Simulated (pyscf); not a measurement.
A first-order saddle from PySCF, ωB97X-D3(BJ)/def2-SVP:

```xyz
16

Si     1.1212     2.7129    -0.7667
Si    -0.5311     1.0812    -0.5318
Ge    -2.3166     1.3946     0.9871
H     -0.4659    -0.5317    -0.9685
H      2.4010     2.0572    -1.1738
H      1.3531     3.4238     0.5248
H      0.7568     3.7184    -1.8108
H     -1.2359     1.1458    -1.8773
H     -3.6246     1.9330     0.3860
H     -2.6485     0.0070     1.6021
H     -1.9056     2.2807     2.1730
H      0.1489    -0.9617     1.2362
F      0.4821     0.4874     0.9043
H     -0.4821    -1.1581    -0.1868
O     -0.3424    -1.7711     0.8800
H     -1.2094    -1.7534     1.3170
```
Charge 0, spin multiplicity 1.

Surface: singlet, charge 0. Lowest wavenumbers (cm⁻¹): 917i, 52, 79, 92, 117.

Problem. Which two sides does it connect, and which bonds change?

Solution. `[SiH3][SiH2][GeH3]` + `[FH]` + `[OH2]` ⇌ `[F][SiH]([SiH3])[GeH3]` + `[H][H]` + `[OH2]`, a multi-bond step read from left to right: H–Si, F–H, H–O broken and F–Si, H–H, H–O formed. At ωB97M-D3(BJ)/def2-TZVP it lies +0.85 eV from the left side and +1.82 eV from the right (each side as separated species at their lowest minima found). On the reactant side the descent ends in a bound adduct, 0.63 eV under the separated species and 1.52 eV under the saddle at ωB97X-D3(BJ)/def2-TZVP. On the product side the descent ends in a complex (not fully relaxed), 0.26 eV under the separated species and 2.13 eV under the saddle at ωB97X-D3(BJ)/def2-TZVP. This is the saddle that the search found; another between the same sides may lie lower. Elements up to Kr have no core potential and no relativistic terms here.
